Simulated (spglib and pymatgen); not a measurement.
## ErBi2ClO4 in P4/mmm

Space group P4/mmm (No. 123); a = b = 3.8419 Å, c = 8.9398 Å, α = β = γ = 90.00°

```csv
atom,site,symmetry,x,y,z
Er,1a,4/mmm,0.0000,0.0000,0.0000
Bi,2h,4mm,0.5000,0.5000,0.2772
Cl,1b,4/mmm,0.0000,0.0000,0.5000
O,4i,2mm.,0.0000,0.5000,0.1515
```

Problem. Decompose the zone-centre vibrations into irreducible representations and say which are IR or Raman active.

Solution. Point group 4/mmm, 8 atoms in the primitive cell, 24 modes. Γ = 2A1g + B1g + 3Eg + 4A2u + B2u + 5Eu. Acoustic: A2u + Eu. IR active: 3A2u + 4Eu. Raman active: 2A1g + B1g + 3Eg. Silent: B2u. (Labels as in phonopy's character tables, standard setting.)

Problem. State what symmetry allows for the dielectric, piezoelectric and elastic tensors.

Solution. 
| Quantity | Result |
|---|---|
| Point group | 4/mmm |
| Centre of inversion | yes |
| Chiral (Sohncke) group | no |
| Spontaneous polarisation | forbidden |
| Dielectric tensor | 2 independent; non-zero ε11, ε22, ε33 |
| Piezoelectric tensor | all zero |
| Elastic tensor | 6 independent; non-zero C11, C12, C13, C22, C23, C33, C44, C55, C66 |

(Cartesian frame: a along x, b in the xy plane; Voigt indices.)

Structure: Materials Project mp-549709, relaxed with DFT. By spglib and pymatgen, symprec 0.01 Å.
